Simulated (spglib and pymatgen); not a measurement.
Film: Y4AsSe3, I4/mmm (No. 139), a = b = 5.7715 Å, c = 11.5808 Å, α = β = γ = 90.00°.

Substrate: Si, Fd-3m, origin choice 1 (No. 227), a = b = c = 5.4437 Å, α = β = γ = 90.00°; face (110).

Task: How well do low-index faces of Y4AsSe3 match Si (110)? Give a small common cell within about 3 % in length and 1 % in angle.

Result: Several could match; the one computed here: lattice matching after Zur and McGill, cells up to 250 Å², about 3 % in length and 1 % in angle, strain as put on the film; geometry alone, chemistry at the interface ignored.

```
film face  film meshes  substrate meshes  area (Å²)  side 1 (Å)  side 2 (Å)  angle (°)  strain 1 (%)  strain 2 (%)
---------  -----------  ----------------  ---------  ----------  ----------  ---------  ------------  ------------
(001)             none                 –          –           –           –          –             –             –
(100)             none                 –          –           –           –          –             –             –
(110)                4                 9      188.6       11.55       16.33       90.0          -0.3          +0.0
(101)             none                 –          –           –           –          –             –             –
```

Si: Coordinates from mp-149 of the Materials Project (computed, not measured).

Structure: Materials Project mp-38494, relaxed with DFT. (spglib and pymatgen; tolerance 0.01 Å.)
